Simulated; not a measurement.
DFT, PBE, plane waves, the program's default PAW files: Rb2NaTlBr6, supercell, atoms displaced (from the phase in space group 225, mp-1114011) (NaBr6Rb2Tl), 10 atoms. Basis and mesh were picked for this test and aren't claimed converged.

| Property | Value |
|---|---|
| cell | 8.06, 8.06, 8.06 Å; 60, 60, 60° |
| distance to the nearest atom | 2.70 to 3.94 Å |
| task | single point |
| k mesh | 4×4×4 |
| hamiltonian.xc | pbe |
| kind of files | paw |
| scf.occupations.method | fermi_dirac |
| scf.occupations.width | 0.05 eV |
| output.forces | true |
| binding of workers (--pin) | off |
| k-point pools (--kpoint-pools) | 1 |
| memory maximum (--max-ram) | 8GiB |
| accuracy | medium (default) |
| basis.precision | auto (default) |
| basis.xc_grid | 2 (default) |
| scf.mixing.algorithm | auto (default) |
| scf.mixing.preconditioner | auto (default) |
| scf.convergence.dr2_threshold | 3.69579e-07 (default) |
| scf.lower_state_search | light (default) |
| k-points after symmetry | 36 |
| bands at the start | 51 |
| electrons | 82 |
| plane waves at Γ | 7239 |
| cutoff (eV) | 420 |
| FFT grid | 54×54×54 |
| symmetry operations | 1 |

One run each.

All on 4 threads. Base settings, kept where nothing else is said: scf.eigensolver.kind = auto (default), scf.eigensolver.mixed_precision = false (default), scf.eigensolver.cushion = auto (default), scf.eigensolver.full_accuracy = false (default), scf.algorithm = auto (default) (scf.eigensolver.max_subspace_factor, scf.eigensolver.real_solve not set). The settings tried:
- scf.eigensolver.real_solve = false
- the base settings
- scf.algorithm = density_mixing
- scf.eigensolver.kind = davidson, scf.eigensolver.max_subspace_factor = 6
- scf.algorithm = direct_min
- scf.eigensolver.kind = davidson, scf.eigensolver.cushion = true
- scf.eigensolver.full_accuracy = true
- scf.eigensolver.kind = davidson, scf.eigensolver.max_subspace_factor = 2
- scf.eigensolver.mixed_precision = true
- scf.eigensolver.kind = davidson
- scf.eigensolver.kind = davidson, scf.eigensolver.mixed_precision = true

### Question
Predict which of these converge in the fewest applications of H to a band.

### Answer
Fewest applications of H to a band, with those close behind: scf.eigensolver.real_solve = false (29844); the base settings (29975); scf.algorithm = density_mixing (29975). Most among those that reach the base run's result: scf.algorithm = direct_min (90050). All converged.

```csv
setting,applications of H to a band,"SCF iterations (all cycles of the run, searches included)",end
scf.eigensolver.real_solve = false,29844,6,converged
the base settings,29975,6,converged
scf.algorithm = density_mixing,29975,6,converged
"scf.eigensolver.kind = davidson, scf.eigensolver.max_subspace_factor = 6",38434,6,converged
scf.eigensolver.kind = davidson,39509,6,converged
"scf.eigensolver.kind = davidson, scf.eigensolver.mixed_precision = true",40251,6,converged
scf.eigensolver.mixed_precision = true,40251,6,converged
"scf.eigensolver.kind = davidson, scf.eigensolver.max_subspace_factor = 2",41751,6,converged
"scf.eigensolver.kind = davidson, scf.eigensolver.cushion = true",42534,6,converged
scf.eigensolver.full_accuracy = true,64955,6,converged
scf.algorithm = direct_min,90050,6,converged
```

An iteration's cost differs between solvers, so these counts don't give the time.

Keys are those of the program.
